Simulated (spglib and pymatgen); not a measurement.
Film: MgSc3Ru2, P4/mmm (No. 123), a = b = 3.2411 Å, c = 10.8344 Å, α = β = γ = 90.00°.

Substrate: Pt, Fm-3m (No. 225), a = b = c = 3.9432 Å, α = β = γ = 90.00°; face (110).

Problem. How well do low-index faces of MgSc3Ru2 match Pt (110)? Give a small common cell within about 3 % in length and 1 % in angle.

Solution. One answer among several that fit: lattice matching after Zur and McGill, cells up to 250 Å², about 3 % in length and 1 % in angle, strain as put on the film; geometry alone, chemistry at the interface ignored.

```
film face  film meshes  substrate meshes  area (Å²)  side 1 (Å)  side 2 (Å)  angle (°)  strain 1 (%)  strain 2 (%)
---------  -----------  ----------------  ---------  ----------  ----------  ---------  ------------  ------------
(001)               15                14      153.9        9.66       16.26       78.6          -0.7          -1.6
(100)                5                16      175.9       11.50       16.02       72.8          +1.7          -1.2
(110)                4                18      197.9       11.50       17.85       74.6          -2.3          +2.0
(101)                3                10      109.9        9.66       11.83       74.2          -0.7          +0.6
```

Pt: Structure: Materials Project mp-126, relaxed with DFT.

The structure is the DFT-relaxed one (GGA, GGA+U or r2SCAN) of Materials Project entry mp-1018799. Analysis: spglib and pymatgen, 0.01 Å.
